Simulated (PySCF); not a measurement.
Gas-phase reaction: CH₃SiH₃ + 4 SiH + C₄H₁₀ (isobutane) ⇌ 5 H₂CSiH₂

Energies from PySCF (xtb for GFN2), thermal terms from the rigid-rotor harmonic-oscillator model, ideal gas at 1 bar. † marks an energy on the PBE0/def2-TZVP geometry and frequencies; other levels use their own. MP2 and CCSD(T) freeze the core. 6-31G* has spherical d functions here. Open shells (unrestricted): SiH (multiplicity 2); the rest are closed-shell singlets. GFN2 has no spin-polarisation term. Spin-orbit splitting is ignored; it lowers the true energy and changes the entropy of SiH. B3LYP is the form with VWN-RPA correlation. H₂CSiH₂: computed as isolated molecules; such fragments, hydroxides, amides, oligomers or adducts are transient or little studied in the gas. MP2 isn't extrapolated to the basis-set limit. CCSD(T) isn't extrapolated to the basis-set limit.

```csv
level,"ΔH°(298 K), kJ"
B3LYP/def2-TZVP†,-341
CCSD(T)/def2-SVP†,…
GFN2-xTB,…
HF/6-31G*,…
HF/def2-TZVP†,-65
MP2/def2-TZVPP†,-380
PBE/def2-SVP,…
r2SCAN/def2-TZVP†,-391
```

Fill in the missing entries.


- CCSD(T)/def2-SVP†, ΔH°(298 K), kJ: -250
- GFN2-xTB, ΔH°(298 K), kJ: -396
- HF/6-31G*, ΔH°(298 K), kJ: 33
- PBE/def2-SVP, ΔH°(298 K), kJ: -342
